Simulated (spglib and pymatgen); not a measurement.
**Hf₃B₂Ir₅ structure problem**

A powder of Hf₃B₂Ir₅ is tetragonal.

Simulated powder pattern, Cu Kα1, λ = 1.54056 Å (kinematic, ideal powder, no thermal factors, no anomalous dispersion; the 18 strongest lines at most, above 1 %, up to 2θ = 90°):

| 2θ (°) | I/Imax (%) |
|---|---|
| 26.24 | 13 |
| 34.09 | 74 |
| 34.82 | 17 |
| 38.11 | 36 |
| 38.77 | 11 |
| 40.01 | 65 |
| 40.60 | 100 |
| 41.22 | 9.7 |
| 43.57 | 40 |
| 44.11 | 33 |
| 53.99 | 25 |
| 64.61 | 9.5 |
| 66.34 | 17 |
| 69.28 | 27 |
| 70.59 | 17 |
| 71.79 | 19 |
| 77.97 | 23 |
| 86.35 | 9.6 |

Assign Miller indices and find the cell.

Centring P, a = b = 9.283 Å, c = 3.394 Å, α = β = γ = 90.00°. Lines: 26.24° (001), 34.09° (211), 34.82° (320), 38.11° (221), 38.77° (400), 40.01° (410), 40.60° (311), 41.22° (330), 43.57° (420), 44.11° (321), 53.99° (002), 64.61° (531), 66.34° (601), 69.28° (412), 70.59° (541), 71.79° (422), 77.97° (711)+(551), 86.35° (820). The structure behind the pattern has space group P4/mbm (No. 127); the lines alone need not fix it.

The structure is the DFT-relaxed one (GGA, GGA+U or r2SCAN) of Materials Project entry mp-22409. By spglib and pymatgen, symprec 0.01 Å.
